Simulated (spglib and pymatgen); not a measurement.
**LuAsSe structure problem**

Input:

```
CELL_PARAMETERS angstrom
     17.24524     0.00000     0.00000
      0.00000     3.86114     0.00000
      0.00000     0.00000     3.86700
ATOMIC_POSITIONS crystal
  Lu 0.86106 0.75000 0.24084
  Lu 0.13894 0.25000 0.75916
  Lu 0.63894 0.25000 0.74084
  Lu 0.36106 0.75000 0.25916
  As 0.50078 0.25000 0.23036
  As 0.49922 0.75000 0.76964
  As 0.99922 0.75000 0.73036
  As 0.00078 0.25000 0.26964
  Se 0.68798 0.75000 0.24212
  Se 0.31202 0.25000 0.75788
  Se 0.81202 0.25000 0.74212
  Se 0.18798 0.75000 0.25788
```

### Question
What is the symmetry of this crystal? Give space group, standard cell and sites.

### Answer
Orthorhombic, point group mmm, Pearson symbol oP12; the primitive cell holds 12 atoms. Sites, in one of the equivalent choices of origin:

Space group Pnma (No. 62); a = 17.245 Å, b = 3.861 Å, c = 3.867 Å, α = β = γ = 90.00°

```
atom  site  symmetry       x       y       z
----  ----  --------  ------  ------  ------
Lu      4c       .m.  0.1389  0.2500  0.7592
As      4c       .m.  0.0008  0.2500  0.2696
Se      4c       .m.  0.1880  0.7500  0.2579
```

Coordinates from mp-1095656 of the Materials Project (computed, not measured). Analysis: spglib and pymatgen, 0.01 Å.
